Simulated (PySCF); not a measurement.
Gas-phase reaction: 2 SiH₂F + 2 OH + 2 O₂ → SiF₂(OH)₂ + Si(OH)₄

Computed with PySCF and rigid-rotor harmonic-oscillator thermochemistry at 1 bar. † marks an energy on the PBE0/def2-TZVP geometry and frequencies; other levels use their own. CCSD(T) freezes the core. 6-31G* has spherical d functions here. Open shells (unrestricted): SiH₂F (multiplicity 2), OH (multiplicity 2, electronic degeneracy 4), O₂ (multiplicity 3); the rest are closed-shell singlets. Spin-orbit splitting is ignored; it lowers the true energy and changes the entropy of OH. B3LYP is the form with VWN-RPA correlation. No R ln 2 is added for the mirror-image form of SiF₂(OH)₂. SiH₂F, SiF₂(OH)₂: computed as isolated molecules; such fragments, hydroxides, amides, oligomers or adducts are transient or little studied in the gas. CCSD(T) isn't extrapolated to the basis-set limit; its ΔH°(298 K) is -2257.9 kJ in def2-SVP and -2472.4 kJ in def2-TZVPP. The harmonic model lacks anharmonicity and excited electronic states, which grow with temperature; levels with a mode under 35 cm⁻¹ are left out. Internal rotation in SiF₂(OH)₂, Si(OH)₄ is treated as a harmonic vibration of one conformer, which makes the entropy rough.

```tsv
level	ΔE electronic, kJ	ΔH°(298 K), kJ	ΔS°(298 K), J/K	ΔG°(600 K), kJ
B3LYP/6-31G*	-2286	-2217	-624	-1845
B3LYP/def2-TZVP†	-2413	-2342	-623	-1970
BLYP/def2-TZVP†	-2332	-2260	-623	-1889
CCSD(T)/def2-SVP†	-2329	-2258	-623	-1886
HF/6-31G*	-2018	-1948	-624	-1576
HF/def2-TZVP†	-2140	-2069	-623	-1697
PBE/def2-SVP	-2301	-2232	-618	-1864
PBE/def2-TZVP†	-2390	-2318	-623	-1946
PBE0/def2-QZVP†	-2460	-2389	-623	-2017
PBE0/def2-SVP†	-2341	-2270	-623	-1898
ωB97X-V/def2-TZVP†	-2483	-2412	-623	-2040
```
ΔH° is lowest at ωB97X-V/def2-TZVP† and highest at HF/6-31G*. No reference value is set beside these.
